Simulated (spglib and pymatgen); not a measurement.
```cif
data_C16Cr48Nb48
_chemical_formula_sum 'Nb48 Cr48 C16'
_space_group_name_H-M_alt 'Fd-3m :1'
_space_group_IT_number 227
_space_group_name_Hall 'F 4d 2 3 -1d'
_cell_length_a 11.56487
_cell_length_b 11.56487
_cell_length_c 11.56487
_cell_angle_alpha 90.000
_cell_angle_beta 90.000
_cell_angle_gamma 90.000
loop_
_atom_site_label
_atom_site_type_symbol
_atom_site_symmetry_multiplicity
_atom_site_Wyckoff_symbol
_atom_site_fract_x
_atom_site_fract_y
_atom_site_fract_z
_atom_site_occupancy
Nb1 Nb 48 f 0.00000 0.00000 0.19237 1
Cr1 Cr 16 d 0.62500 0.62500 0.62500 1
Cr2 Cr 32 e 0.42153 0.42153 0.42153 1
C1 C 16 c 0.12500 0.12500 0.12500 1
```

Question: What layers does a cut along (001) meet, and what is the surface unit cell?

Answer: Surface mesh 8.178 Å × 8.178 Å, angle 90.0°, area 66.87 Å². The stacking repeats (up to a lateral shift) every 5.782 Å. Layers (atoms within 0.1 Å grouped), per mesh:

```
layer  height (Å)   atoms  gap to next (Å)
-----  ----------  ------  ---------------
1            0.00     Nb4             0.67
2            0.67      Nb             0.24
3            0.91     Cr2             0.54
4            1.45  C2 Cr2             0.54
5            1.98     Cr2             0.24
6            2.22      Nb             0.67
7            2.89     Nb4             0.67
8            3.56      Nb             0.24
9            3.80     Cr2             0.54
10           4.34  C2 Cr2             0.54
11           4.87     Cr2             0.24
12           5.12      Nb             0.67
```

Structure: Materials Project mp-17768, relaxed with DFT. (spglib and pymatgen; tolerance 0.01 Å.)
